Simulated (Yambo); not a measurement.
Yambo run on ScAgSe$_{2}$ (space group P-3m1, No. 164). The wavefunctions are PBE (stringent potentials; pw.x of Quantum ESPRESSO, ONCV potentials, no spin-orbit coupling) ones on a 3×3×2 mesh (39 occupied bands); a = 3.856 Å, b = 3.856 Å, c = 6.455 Å, α = 90.00°, β = 90.00°, γ = 120.00°.

Yambo input:

```
rim_cut
gw0
dyson
el_el_corr
HF_and_locXC
ppa
em1d
RandQpts= 1000000
RandGvec= 1 Ry
EXXRLvcs= 104 Ry
VXCRLvcs= 416 Ry
Chimod= "HARTREE"
% BndsRnXp
 24 | 401 |
%
NGsBlkXp= 9 Ry
% LongDrXp
 1.0 | 1.0 | 1.0 |
%
PPAPntXp= 27.2114 eV
% GbndRnge
 1 | 401 |
%
GTermKind= "BG"
DysSolver= "n"
ExtendOut
% QPkrange
 2 | 2 | 39 | 40 |
 4 | 4 | 40 | 40 |
%
```

k points by index: 2 = A, 4 = (0, 0.333, -0.5).

The o-*.qp file then holds:

```
#    K-point    Band    Eo [eV]    E [eV]    E-Eo [eV]    Vxc [eV]    Vnlxc [eV]    Sc|Eo [eV]    Sc|E [eV]    dSc/dw|Eo [eV]    Re(Z)    Im(Z)
#
    2    39    0.000000    -0.351248    -0.351248    -17.26848    -19.78671    2.075133    2.166980    -7.113737    0.792752    -0.001270
    2    40    1.350094    2.115415    0.765322    -16.05213    -8.908232    -6.137883    -6.378574    -8.555181    0.760799    -0.002070
    4    40    0.717785    1.192534    0.474749    -14.65729    -9.035339    -5.012991    -5.147198    -7.690036    0.779661    -0.001550
```
(The two width columns are left out.) Convergence of these settings isn't established.

Geometry relaxed with PBEsol.

The structure is a Materials Project entry; no match was found in the copy of COD used, and its stability was not checked.
